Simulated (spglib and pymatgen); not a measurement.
**Li2CuP2O7 in C2/c**

Space group C2/c (No. 15); a = 15.5015 Å, b = 5.0106 Å, c = 8.7835 Å, α = γ = 90.00°, β = 115.60°

```json
[
 {"atom": "Li", "site": "8f", "symmetry": "1", "x": "0.1889", "y": "0.1469", "z": "0.0524"},
 {"atom": "Cu", "site": "4a", "symmetry": "-1", "x": "0.0000", "y": "0.0000", "z": "0.0000"},
 {"atom": "P", "site": "8f", "symmetry": "1", "x": "0.1017", "y": "0.3575", "z": "0.3168"},
 {"atom": "O", "site": "8f", "symmetry": "1", "x": "0.1036", "y": "0.2226", "z": "0.1599"},
 {"atom": "O", "site": "8f", "symmetry": "1", "x": "0.0996", "y": "0.1475", "z": "0.4437"},
 {"atom": "O", "site": "8f", "symmetry": "1", "x": "0.3205", "y": "0.0634", "z": "0.1069"},
 {"atom": "O", "site": "4e", "symmetry": "2", "x": "0.0000", "y": "0.5177", "z": "0.2500"}
]
```

Problem. Decompose the zone-centre vibrations into irreducible representations and say which are IR or Raman active.

Solution. Point group 2/m, 24 atoms in the primitive cell, 72 modes. Γ = 16Ag + 17Bg + 19Au + 20Bu. Acoustic: Au + 2Bu. IR active: 18Au + 18Bu. Raman active: 16Ag + 17Bg. Silent: none. (Labels as in phonopy's character tables, standard setting.)

Problem. Can this crystal be polar, piezoelectric or chiral, and how many independent tensor components has it?

Solution. 
| Item | Result |
|---|---|
| Point group | 2/m |
| Centre of inversion | yes |
| Chiral (Sohncke) group | no |
| Spontaneous polarisation | forbidden |
| Dielectric tensor | 4 independent; non-zero ε11, ε22, ε33, ε13 |
| Piezoelectric tensor | all zero |
| Elastic tensor | 13 independent; non-zero C11, C12, C13, C15, C22, C23, C25, C33, C35, C44, C46, C55, C66 |

(Cartesian frame: b along y, a along x; Voigt indices.)

Coordinates from mp-6412 of the Materials Project (computed, not measured). Analysis: spglib and pymatgen, 0.01 Å.
